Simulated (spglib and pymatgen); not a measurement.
Space group I4/mmm (No. 139); a = 3.8893 Å, b = 3.8893 Å, c = 9.3113 Å, α = 90.00°, β = 90.00°, γ = 90.00°

```json
[
 {"atom": "Ca", "site": "2a", "symmetry": "4/mmm", "x": "0.0000", "y": "0.0000", "z": "0.0000"},
 {"atom": "Ni", "site": "4d", "symmetry": "-4m2", "x": "0.0000", "y": "0.5000", "z": "0.2500"},
 {"atom": "P", "site": "4e", "symmetry": "4mm", "x": "0.0000", "y": "0.0000", "z": "0.3756"}
]
```

### Question
List all atoms of the conventional cell.

### Answer
10 atoms, in fractional coordinates:

| atom | x | y | z |
|---|---|---|---|
| Ca | 0.0000 | 0.0000 | 0.0000 |
| Ca | 0.5000 | 0.5000 | 0.5000 |
| Ni | 0.0000 | 0.5000 | 0.2500 |
| Ni | 0.0000 | 0.5000 | 0.7500 |
| Ni | 0.5000 | 0.0000 | 0.2500 |
| Ni | 0.5000 | 0.0000 | 0.7500 |
| P | 0.0000 | 0.0000 | 0.3756 |
| P | 0.0000 | 0.0000 | 0.6244 |
| P | 0.5000 | 0.5000 | 0.1244 |
| P | 0.5000 | 0.5000 | 0.8756 |

Structure: Materials Project mp-4064, relaxed with DFT. Analysis: spglib and pymatgen, 0.01 Å.
